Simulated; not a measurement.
C$_{2}$HO$_{2}$, charge +1, triplet, geometry from GFN2-xTB of the parent state (a state made from the parent by changing its charge; the spin is typed, not shown lowest); the program with B3LYP/STO-3G.

Input for the program:
Input for the program:
```yaml
crystal:
  periodic: [false, false, false]
  atoms:
    - {symbol: C, position_ang: [0.30015245, 0.57654307, -0.00320973]}
    - {symbol: C, position_ang: [-0.04616333, -0.74099440, 0.01074143]}
    - {symbol: O, position_ang: [0.81661887, 1.61515168, -0.00946412]}
    - {symbol: O, position_ang: [-1.12307586, -1.33031135, -0.00098104]}
    - {symbol: H, position_ang: [0.92772123, -1.29201474, 0.03837103]}
basis:
  gaussian:
    orbitals: STO-3G
hamiltonian:
  xc: b3lyp
total_charge: 1
magnetization: {spin_polarized: true, initial_magnetization: 2}
```

Output, abridged:

```
Functional definition: B3LYP
296 factors; integrals over basis functions are off by at most 2.7e-5 eV
mean field evaluation 1: about -6087.3263 eV, gradient 2.1e1 eV
mean field evaluation 2: about -6075.0342 eV, gradient 5.7e1 eV
mean field evaluation 4: about -6089.8668 eV, gradient 2.6e0 eV
mean field evaluation 8: about -6089.8606 eV, gradient 3.6e-2 eV
mean field evaluation 16: about -6089.8606 eV, gradient 1.7e-5 eV
mean field -6089.86057855 eV, -223.7982484061 hartree, gradient 1.7e-5 eV, S^2 2.007116; 0 other end points of the search recorded, 0 dependent functions left out
reference -6089.86068665 eV, -223.7982523786 hartree; 15, 13 occupied and 6, 8 virtual orbitals, 296 factors
Total energy: -6089.86068665 eV, -223.7982523786 hartree
```
